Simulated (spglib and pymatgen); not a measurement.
## KNbSe$_{2}$: a form to analyse

```
CELL_PARAMETERS angstrom
      3.63703     0.00000     0.00000
     -1.81851     3.14976     0.00000
      0.00000     0.00000    16.36843
ATOMIC_POSITIONS crystal
  K  0.00000 0.00000 0.50000
  K  0.00000 0.00000 0.00000
  Nb 0.00000 0.00000 0.75000
  Nb 0.00000 0.00000 0.25000
  Se 0.66667 0.33333 0.65044
  Se 0.33333 0.66667 0.34956
  Se 0.33333 0.66667 0.15044
  Se 0.66667 0.33333 0.84956
```

Task: Convert this structure to an XYZ file.

Result: 
```xyz
8
Lattice="3.6370 0.0000 0.0000 -1.8185 3.1498 0.0000 0.0000 0.0000 16.3684" Properties=species:S:1:pos:R:3 pbc="T T T"
K      0.0000     0.0000     8.1842
K      0.0000     0.0000     0.0000
Nb     0.0000     0.0000    12.2763
Nb     0.0000     0.0000     4.0921
Se     1.8185     1.0499    10.6467
Se     0.0000     2.0998     5.7217
Se     0.0000     2.0998     2.4625
Se     1.8185     1.0499    13.9060
```

Structure: Materials Project mp-7940, relaxed with DFT. Analysis: spglib and pymatgen, 0.01 Å.
